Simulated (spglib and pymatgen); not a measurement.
This cell was written in a non-standard basis with a shifted origin.

```cif
data_Mn6O24P6Sr2
_chemical_formula_sum 'Mn6 O24 P6 Sr2'
_space_group_name_H-M_alt 'P 1'
_space_group_IT_number 1
_cell_length_a 9.37946
_cell_length_b 14.06770
_cell_length_c 17.51846
_cell_angle_alpha 36.580
_cell_angle_beta 74.304
_cell_angle_gamma 41.416
loop_
_space_group_symop_operation_xyz
  'x, y, z'
loop_
_atom_site_label
_atom_site_type_symbol
_atom_site_fract_x
_atom_site_fract_y
_atom_site_fract_z
_atom_site_occupancy
Mn1 Mn 0.14210 0.70443 0.31359 1
Mn2 Mn 0.14210 0.46843 0.31359 1
Mn3 Mn 0.14210 0.20443 0.81359 1
Mn4 Mn 0.64210 0.58643 0.81359 1
Mn5 Mn 0.14210 0.96843 0.81359 1
Mn6 Mn 0.64210 0.08643 0.81359 1
O1 O 0.49590 0.30373 0.03559 1
O2 O 0.78830 0.86913 0.59159 1
O3 O 0.72030 0.84753 0.85269 1
O4 O 0.03910 0.04983 0.15129 1
O5 O 0.12130 0.97453 0.93589 1
O6 O 0.03910 0.32823 0.87289 1
O7 O 0.24510 0.84463 0.75429 1
O8 O 0.03910 0.55063 0.15129 1
O9 O 0.03910 0.82903 0.87289 1
O10 O 0.16290 0.19833 0.69129 1
O11 O 0.78830 0.51133 0.18179 1
O12 O 0.56390 0.32533 0.77449 1
O13 O 0.49590 0.07133 0.03559 1
O14 O 0.49590 0.66153 0.44539 1
O15 O 0.24510 0.34383 0.75429 1
O16 O 0.24510 0.62223 0.47589 1
O17 O 0.78830 0.10153 0.59159 1
O18 O 0.49590 0.89393 0.44539 1
O19 O 0.72030 0.66893 0.85269 1
O20 O 0.24510 0.12303 0.47589 1
O21 O 0.12130 0.73993 0.17049 1
O22 O 0.16290 0.43293 0.45669 1
O23 O 0.78830 0.27893 0.18179 1
O24 O 0.56390 0.50393 0.77449 1
P1 P 0.82810 0.15043 0.90659 1
P2 P 0.14210 0.40993 0.81359 1
P3 P 0.45610 0.02243 0.72059 1
P4 P 0.14210 0.90993 0.31359 1
P5 P 0.14210 0.76293 0.81359 1
P6 P 0.14210 0.26293 0.31359 1
Sr1 Sr 0.85610 0.12243 0.42059 1
Sr2 Sr 0.42810 0.05043 0.20659 1
```

Problem. Determine the space group and list the independent atoms.

Solution. Orthorhombic, point group mmm, Pearson symbol oI76; the primitive cell holds 38 atoms. Sites, in one of the equivalent choices of origin:

Space group Imma (No. 74); a = 10.4401 Å, b = 14.0677 Å, c = 6.7082 Å, α = 90.00°, β = 90.00°, γ = 90.00°

| atom | site | symmetry | x | y | z |
|---|---|---|---|---|---|
| Sr | 4e | mm2 | 0.0000 | 0.7500 | 0.1070 |
| Mn | 8g | .2. | 0.2500 | 0.1320 | 0.2500 |
| Mn | 4b | 2/m.. | 0.0000 | 0.0000 | 0.5000 |
| P | 4e | mm2 | 0.0000 | 0.2500 | 0.4070 |
| P | 8g | .2. | 0.2500 | 0.5735 | 0.2500 |
| O | 8h | m.. | 0.0000 | 0.1607 | 0.5391 |
| O | 8i | .m. | 0.1173 | 0.2500 | 0.2604 |
| O | 16j | 1 | 0.2049 | 0.6338 | 0.0731 |
| O | 16j | 1 | 0.1392 | 0.0004 | 0.3015 |

The structure is the DFT-relaxed one (GGA, GGA+U or r2SCAN) of Materials Project entry mp-1201132. Worked out with spglib and pymatgen to 0.01 Å.
